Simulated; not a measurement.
**By hand: energy of Cu11S13Sb4Zn over its parted end members**

Consider the energy of Cu11S13Sb4Zn over its parted end members. Reaction: 1/2 Cu12Sb4S13 (I-43m) + 1/2 Zn2Cu10Sb4S13 (I-42m) → ZnCu11Sb4S13 (I-4). A negative value means that the right-hand side lies lower. The value is per atom of the right-hand side.

ZnCu11Sb4S13 (I-4), 29 atoms in the cell; this is a cell whose start was taken from, or built on, an entry of a structure database, and that this text hasn't matched to a measured one; metallic (partly filled levels) with PBE; spin state with PBE: run without spin. Conventional cell: a = b = 10.4308 Å, c = 10.3940 Å, α = β = γ = 90.00°.

Cu12Sb4S13 (I-43m), 29 atoms in the cell; this is a cell whose start was taken from, or built on, an entry of a structure database, and that this text hasn't matched to a measured one; metallic (partly filled levels) with PBE; spin state with PBE: run without spin. Conventional cell: a = b = c = 10.3914 Å, α = β = γ = 90.00°.

Zn2Cu10Sb4S13 (I-42m), 29 atoms in the cell; this is a cell whose start was taken from, or built on, an entry of a structure database, and that this text hasn't matched to a measured one; spin state with PBE: run without spin. Conventional cell: a = 10.4447 Å, b = 10.4447 Å, c = 10.4356 Å, α = 90.00°, β = 90.00°, γ = 90.00°.

Setting: static, neutral cells (PAW) whose structures rest at the PBE level. The program runs with its default PAW set. Other levels take these structures. The lattices are those relaxed with PBE, so at other levels the solids can be strained, which adds to the spread. Larger cells are relaxed from a start prepared with the learned potential CHGNet, on a coarser mesh till forces fall under 0.03 eV/Å, which some starts already meet. A dispersion term (D3(BJ), or D4 for r2SCAN) was computed beside these levels and is taken off wherever the name lacks it. The PAW files were made for PBE and serve at the other functionals too. Space groups of crystals are read within 0.01 Å. The runs are scalar-relativistic, without spin-orbit coupling. No Hubbard U is applied.

Total energies of the cells in eV, at zero smearing width. They compare only within one column; the weights balance every element.

| cell | atoms | weight | r2SCAN | PBEsol |
|---|---|---|---|---|
| ZnCu11Sb4S13 (I-4) | 29 | +2 | -114051.56575 | -112901.28392 |
| Cu12Sb4S13 (I-43m) | 29 | −1 | -117355.84777 | -116208.03714 |
| Zn2Cu10Sb4S13 (I-42m) | 29 | −1 | -110747.24426 | -109594.52000 |

r2SCAN: 2 × (-114051.56575) − (-117355.84777) − (-110747.24426) = -0.039 eV; dividing by 58 atoms gives -1 meV/atom.

PBEsol: 2 × (-112901.28392) − (-116208.03714) − (-109594.52000) = -0.011 eV; dividing by 58 atoms gives 0 meV/atom.
